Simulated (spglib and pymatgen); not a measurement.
## CuAg3S2 in I4₁/a

Space group I4₁/a, origin choice 1 (No. 88); a = 8.7677 Å, b = 8.7677 Å, c = 11.7728 Å, α = 90.00°, β = 90.00°, γ = 90.00°

```
atom  site  symmetry       x       y       z
----  ----  --------  ------  ------  ------
Cu      8e       2..  0.0000  0.0000  0.3448
Ag     16f         1  0.3456  0.2810  0.0198
Ag      8c        -1  0.0000  0.2500  0.1250
S      16f         1  0.7492  0.0123  0.0899
```

List all atoms of the conventional cell.

48 atoms, in fractional coordinates:

| atom | x | y | z |
|---|---|---|---|
| Cu | 0.0000 | 0.0000 | 0.3448 |
| Cu | 0.0000 | 0.0000 | 0.6552 |
| Cu | 0.0000 | 0.5000 | 0.5948 |
| Cu | 0.0000 | 0.5000 | 0.9052 |
| Cu | 0.5000 | 0.0000 | 0.0948 |
| Cu | 0.5000 | 0.0000 | 0.4052 |
| Cu | 0.5000 | 0.5000 | 0.1552 |
| Cu | 0.5000 | 0.5000 | 0.8448 |
| Ag | 0.1544 | 0.2190 | 0.5198 |
| Ag | 0.1544 | 0.7190 | 0.7302 |
| Ag | 0.2190 | 0.3456 | 0.7698 |
| Ag | 0.2190 | 0.8456 | 0.4802 |
| Ag | 0.2810 | 0.1544 | 0.2698 |
| Ag | 0.2810 | 0.6544 | 0.9802 |
| Ag | 0.3456 | 0.2810 | 0.0198 |
| Ag | 0.3456 | 0.7810 | 0.2302 |
| Ag | 0.6544 | 0.2190 | 0.2302 |
| Ag | 0.6544 | 0.7190 | 0.0198 |
| Ag | 0.7190 | 0.3456 | 0.9802 |
| Ag | 0.7190 | 0.8456 | 0.2698 |
| Ag | 0.7810 | 0.1544 | 0.4802 |
| Ag | 0.7810 | 0.6544 | 0.7698 |
| Ag | 0.8456 | 0.2810 | 0.7302 |
| Ag | 0.8456 | 0.7810 | 0.5198 |
| Ag | 0.0000 | 0.2500 | 0.1250 |
| Ag | 0.0000 | 0.7500 | 0.1250 |
| Ag | 0.2500 | 0.0000 | 0.8750 |
| Ag | 0.2500 | 0.5000 | 0.3750 |
| Ag | 0.5000 | 0.2500 | 0.6250 |
| Ag | 0.5000 | 0.7500 | 0.6250 |
| Ag | 0.7500 | 0.0000 | 0.8750 |
| Ag | 0.7500 | 0.5000 | 0.3750 |
| S | 0.0123 | 0.2508 | 0.9101 |
| S | 0.0123 | 0.7508 | 0.3399 |
| S | 0.2492 | 0.0123 | 0.6601 |
| S | 0.2492 | 0.5123 | 0.5899 |
| S | 0.2508 | 0.4877 | 0.1601 |
| S | 0.2508 | 0.9877 | 0.0899 |
| S | 0.4877 | 0.2492 | 0.4101 |
| S | 0.4877 | 0.7492 | 0.8399 |
| S | 0.5123 | 0.2508 | 0.8399 |
| S | 0.5123 | 0.7508 | 0.4101 |
| S | 0.7492 | 0.0123 | 0.0899 |
| S | 0.7492 | 0.5123 | 0.1601 |
| S | 0.7508 | 0.4877 | 0.5899 |
| S | 0.7508 | 0.9877 | 0.6601 |
| S | 0.9877 | 0.2492 | 0.3399 |
| S | 0.9877 | 0.7492 | 0.9101 |

Structure: Materials Project mp-644883, relaxed with DFT. Analysis: spglib and pymatgen, 0.01 Å.
